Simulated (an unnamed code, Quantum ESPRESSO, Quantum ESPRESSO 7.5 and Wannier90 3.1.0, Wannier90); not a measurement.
# straight chain of alternating Au and S, spacing 2.30 Å: Wannier functions and conductance

How many channels does the wire offer, and does a small Wannier basis get them right? The wire: straight chain of alternating Au and S, spacing 2.30 Å.

Calculated with Quantum ESPRESSO 7.5 and Wannier90 3.1.0; plane-wave DFT, PBE, GBRV ultrasoft pseudopotentials (cross-check by the unnamed code with PAW datasets).

Report form: the programs' logs are mostly left out.

## Step 1: Set-up

The cell holds 2 atoms: 1 Au and 1 S. Cell: a = 8.000 Å, b = 8.000 Å, c = 4.593 Å, α = 90.0°, β = 90.0°, γ = 90.0°. Vacuum lies along a and b. The structure's axis is c.

This run has no spin polarisation although its electron count is odd. A spin-polarised state was not tried and may lie lower.

## Step 2: Ground state

scf.in reads:

```
&control
  prefix = 'scf'
  outdir = './out'
  pseudo_dir = './pseudo'
  calculation = 'scf'
  tprnfor = .true.
/
&system
  ibrav = 0
  nat = 2
  ntyp = 2
  ecutwfc = 34
  ecutrho = 170
  occupations = 'smearing'
  smearing = 'mv'
  degauss = 0.005
/
&electrons
  conv_thr = 1e-07
  mixing_beta = 0.4
  electron_maxstep = 120
  mixing_mode = 'local-TF'
/
ATOMIC_SPECIES
  Au  196.9666  au_pbe_v1.uspp.F.UPF
  S   32.0600  s_pbe_v1.4.uspp.F.UPF
CELL_PARAMETERS angstrom
  8.00000000000000 0.00000000000000 0.00000000000000
  0.00000000000000 8.00000000000000 0.00000000000000
  0.00000000000000 0.00000000000000 4.59280000000000
ATOMIC_POSITIONS crystal
  Au  0.000000000000 0.000000000000 0.000000000000
  S   0.000000000000 0.000000000000 0.500000000000
K_POINTS automatic
  1 1 16 0 0 0
```

Started as:

```sh
$ OMP_NUM_THREADS=1 mpirun -n 2 pw.x -nk 1 -in scf.in > scf.out
```

Numbers from this step:

| Quantity | Value |
| --- | --- |
| free energy | -1890.9808 eV |
| Fermi energy | -3.943 eV |

The run needed 10 iterations to bring the estimated error under 1e-07 Ry.

## Step 3: Full uniform mesh without symmetry

Wannier90 needs the states on a whole uniform mesh, listed point by point, without symmetry.

nscf.in is the input of step 2 with these lines changed:

```diff
@@ -1,7 +1,6 @@
 &control
-  prefix = 'scf'
+  prefix = 'nscf'
   outdir = './out'
   pseudo_dir = './pseudo'
-  calculation = 'scf'
-  tprnfor = .true.
+  calculation = 'nscf'
 /
@@ -16,5 +15,8 @@
   degauss = 0.005
+  nosym = .true.
+  noinv = .true.
+  nbnd = 24
 /
 &electrons
-  conv_thr = 1e-07
+  conv_thr = 1e-09
   mixing_beta = 0.4
@@ -22,2 +24,3 @@
   mixing_mode = 'local-TF'
+  diago_full_acc = .true.
 /
@@ -33,3 +36,11 @@
   S   0.000000000000 0.000000000000 0.500000000000
-K_POINTS automatic
-  1 1 16 0 0 0
+K_POINTS crystal
+8
+  0.0000000000 0.0000000000 0.0000000000 0.125
+  0.0000000000 0.0000000000 0.1250000000 0.125
+  0.0000000000 0.0000000000 0.2500000000 0.125
+  0.0000000000 0.0000000000 0.3750000000 0.125
+  0.0000000000 0.0000000000 0.5000000000 0.125
+  0.0000000000 0.0000000000 0.6250000000 0.125
+  0.0000000000 0.0000000000 0.7500000000 0.125
+  0.0000000000 0.0000000000 0.8750000000 0.125
```

Started as:

```sh
$ cp -r out/scf.save out/nscf.save
$ cp out/scf.xml out/nscf.xml
$ OMP_NUM_THREADS=1 mpirun -n 2 pw.x -nk 1 -in nscf.in > nscf.out
```

## Step 4: Neighbour list from wannier90 -pp

The .win file sets projections and windows: states in the frozen window are kept exactly, the outer window gives room to disentangle.

wan.win reads:

```
num_wann = 10
num_bands = 24
num_iter = 200
num_print_cycles = 20
conv_tol = 1e-8
conv_window = 5
guiding_centres = true
dis_num_iter = 1500
dis_conv_tol = 1e-8
dis_win_min = -14.9433
dis_win_max = 5.0567
dis_froz_max = -2.4433
search_shells = 120
fermi_energy = -3.9433

transport = true
transport_mode = bulk
one_dim_axis = z
dist_cutoff = 18.27
dist_cutoff_mode = one_dim
tran_win_min = -4.0
tran_win_max = 2.0
tran_energy_step = 0.02

bands_plot = true
bands_num_points = 96
begin kpoint_path
G 0.0 0.0 0.0 Z 0.0 0.0 0.5
end kpoint_path

begin projections
Au:s;d
S:s;p
end projections

begin unit_cell_cart
ang
  8.0000000000 0.0000000000 0.0000000000
  0.0000000000 8.0000000000 0.0000000000
  0.0000000000 0.0000000000 4.5928000000
end unit_cell_cart

begin atoms_frac
  Au 0.0000000000 0.0000000000 0.0000000000
  S  0.0000000000 0.0000000000 0.5000000000
end atoms_frac

mp_grid = 1 1 8
begin kpoints
  0.0 0.0 0.0000000000
  0.0 0.0 0.1250000000
  0.0 0.0 0.2500000000
  0.0 0.0 0.3750000000
  0.0 0.0 0.5000000000
  0.0 0.0 0.6250000000
  0.0 0.0 0.7500000000
  0.0 0.0 0.8750000000
end kpoints
```

Started as:

```sh
$ OMP_NUM_THREADS=1 wannier90.x -pp wan > wan.pp.log
```

## Step 5: Overlaps and projections

pw2wannier90.x computes the overlaps between neighbouring k-points and the projections.

wan.p2w.in reads:

```
&inputpp
  prefix = 'nscf'
  outdir = './out'
  seedname = 'wan'
  write_mmn = .true.
  write_amn = .true.
  write_unk = .false.
/
```

Started as:

```sh
$ OMP_NUM_THREADS=1 mpirun -n 2 pw2wannier90.x -in wan.p2w.in > wan.p2w.out
```

## Step 6: Wannier functions and transport

After disentangling and localising, transport_mode = bulk builds principal layers from hoppings within dist_cutoff and counts open channels.

wan.win is that of step 4.

Started as:

```sh
$ OMP_NUM_THREADS=1 wannier90.x wan > wan.run.log
```

Read from the output:

| Quantity | Value |
| --- | --- |
| lead channels at the Fermi level, one spin | 2.000 |
| total spread | 17.13 Å² |
| gauge-invariant spread | 16.41 Å² |
| largest misfit to plane-wave levels between mesh points, inside the frozen window | 0.009460 eV |

Per spin. Table of quantum conductance of the perfect wire, open channels by energy, zero at the Fermi level:

```
energy (eV)  quantum conductance of the perfect wire, open channels
     -4.000                                                       3
     -3.800                                                       3
     -3.600                                                    3.00
     -3.400                                                       1
     -3.200                                                       1
     -3.000                                                   1.000
     -2.800                                                  3.1e-5
     -2.600                                                       1
     -2.400                                                       1
     -2.200                                                       1
     -2.000                                                   1.000
     -1.800                                                  7.0e-9
     -1.600                                                  5.8e-7
     -1.400                                                       2
     -1.200                                                       2
     -1.020                                                       2
     -0.800                                                       2
     -0.600                                                       2
     -0.400                                                       2
     -0.200                                                       2
      0.000                                                       2
      0.200                                                       2
      0.400                                                  1.1e-7
      0.600                                                  7.0e-9
      0.800                                                  3.2e-8
      1.000                                                  1.3e-6
      1.200                                                   1.000
      1.400                                                       1
      1.600                                                       1
      1.800                                                       1
      2.000                                                       1
```

Wannier functions:

```
no.     x (Å)    y (Å)  z (Å)  spread (Å²)
  1         0        0      0        2.787
  2         0        0      0        1.429
  3         0        0      0       0.8687
  4         0        0      0       0.8687
  5         0        0      0       0.7528
  6         0        0      0       0.7632
  7  -9.00e-6  2.00e-6  2.296        4.702
  8         0        0  2.296        2.018
  9         0        0  2.296        1.471
 10         0        0  2.296        1.471
```

Electronic bands along the path, in eV, zero at the Fermi level; # counts the bands kept:

```
  point     #1     #3     #4     #5     #6     #7     #8    #9
      Γ  -3.49  -2.94  -2.74  -2.67  -2.67  -1.51  -1.51  1.10
halfway  -5.54  -3.93  -2.66  -2.66  -1.96  -0.62  -0.62  3.88
      Z  -7.03  -4.23  -2.66  -2.66  -1.86   0.27   0.27  6.25
```

Bands and channels are those of the Wannier model: bands that were not projected, and all outside the frozen window, are missing or only approximate.

## Step 7: Neighbour list from wannier90 -pp, with dis_froz_max − E_F = 0.0

How much does a setting matter? One run is repeated with a change.

wan_w.win is the input of step 6 with these lines changed:

```diff
@@ -11,3 +11,3 @@
 dis_win_max = 5.0567
-dis_froz_max = -2.4433
+dis_froz_max = -3.9433
 search_shells = 120
```

Started as:

```sh
$ OMP_NUM_THREADS=1 wannier90.x -pp wan_w > wan_w.pp.log
```

## Step 8: Overlaps and projections

The follow-up step for that run.

wan_w.p2w.in reads:

```
&inputpp
  prefix = 'nscf'
  outdir = './out'
  seedname = 'wan_w'
  write_mmn = .true.
  write_amn = .true.
  write_unk = .false.
/
```

Started as:

```sh
$ OMP_NUM_THREADS=1 mpirun -n 2 pw2wannier90.x -in wan_w.p2w.in > wan_w.p2w.out
```

## Step 9: Localisation, bands and conductance, with dis_froz_max − E_F = 0.0

A sensitivity test on the input.

wan_w.win is the input of step 6 with these lines changed:

```diff
@@ -11,3 +11,3 @@
 dis_win_max = 5.0567
-dis_froz_max = -2.4433
+dis_froz_max = -3.9433
 search_shells = 120
```

Started as:

```sh
$ OMP_NUM_THREADS=1 wannier90.x wan_w > wan_w.run.log
```

The total spread is 17.1 against 17.1 Å². Between −2 and 1.5 eV the channel count differs from the first run's at 0 % of the energies, and at the Fermi level it is 2 against 2.

## Step 10: The same in the unnamed code

As a check, the same structure is run in the unnamed code.

Level of this step: plane-wave DFT, PBE, unnamed-code PAW (unnamed code).

input.yaml reads:

```yaml
crystal:
  lattice:
    - [8.0, 0.0, 0.0]
    - [0.0, 8.0, 0.0]
    - [0.0, 0.0, 4.5928]
  atoms:
    - { symbol: Au, position: [0.0, 0.0, 0.0] }
    - { symbol: S, position: [0.0, 0.0, 0.5] }
kpoints:
  mp_grid: { grid: [1, 1, 16] }
hamiltonian:
  xc: pbe
scf:
  occupations: { method: fermi_dirac, width: 0.05 }
  convergence: { dr2_threshold: 1.0e-08 }
output:
  transmission:
    leads: [[0, 0]]
    e_range: [-4.0, 2.0]
    de: 0.05
    kmesh: [1, 1]
    reduced_basis: true
```

Started as:

```sh
$ dft run input.yaml --threads 2 --pin off --max-ram 4096MiB --backend cpu --events-out ev --progress --plain --runs-dir out
```

Wall time 27 s (2 threads); peak memory 0.5 GiB.

Numbers from this step:

- free energy: -14050.0679 eV
- energy at zero smearing: -14050.0578 eV
- smearing term TS: 0.02016 eV
- Fermi energy: -3.650 eV
- symmetry operations: 16
- lead channels at the Fermi level, one spin: 2

Per spin. The open channels by energy, zero at the Fermi level:

```
energy (eV)  open channels
     -4.000              3
     -3.800              3
     -3.600              3
     -3.400              1
     -3.200              1
     -3.000              1
     -2.800              0
     -2.600              1
     -2.400              1
     -2.200              1
     -2.000              1
     -1.800              0
     -1.600              0
     -1.400              2
     -1.200              2
     -1.000              2
     -0.800              2
     -0.600              2
     -0.400              2
     -0.200              2
      0.000              2
      0.200              2
      0.400              0
      0.600              0
      0.800              0
      1.000              0
      1.200              1
      1.400              1
      1.600              1
      1.800              1
      2.000              1
```

## Step 11: Worked from the printed numbers

2 channels × 77.48 µS = 155 µS, a two-terminal resistance of 12.906/2 = 6.45 kΩ whatever the wire's length, as long as nothing scatters.

## Step 12: Outcome

| Item | Value |
| --- | --- |
| open channels at the Fermi level, per spin | 2 |
| total spread | 17.1 Å² |
| gauge-invariant spread | 16.4 Å² |
| largest band misfit in the frozen window | 0.00946 eV |
| channels at the Fermi level by the unnamed code | 2 |

**Reading.** The wire offers 2 channels per spin at the Fermi level. Between -4 and 1.5 eV the channel count from Wannier functions equals that from the unnamed code's layer matching at 96 % of the energies; outside the frozen window the Wannier bands are not held to the plane-wave ones. Each plane-wave level in the frozen window has a Wannier level within 0.01 eV; this test doesn't see extra bands that a model may add. The wire is perfect, so the conductance only counts bands: each channel, with its partner of the other spin, carries G₀ = 2e²/h. It was run without spin polarisation, which was not tested. Spin-orbit coupling is left out; depending on the atoms that carry the levels of interest, it can split and shift them by tenths of an eV to an eV or more. The runs have no spin polarisation although the electron count is odd.

[Logs are printed without paths, hosts, clocks, repeated set-up lines and the standing remarks that a program may print on its own settings, such as how far it seeks lower states.]

[Hosts, paths, dates, database ids (printed as entryN), source tags and the programs' standing remarks are cut or masked in the printed files.]

[Maps of the electrostatic potential energy from the unnamed code leave out the sawtooth potential of an applied field or a dipole correction, so their vacuum need not be flat; planar profiles and work functions include it.]
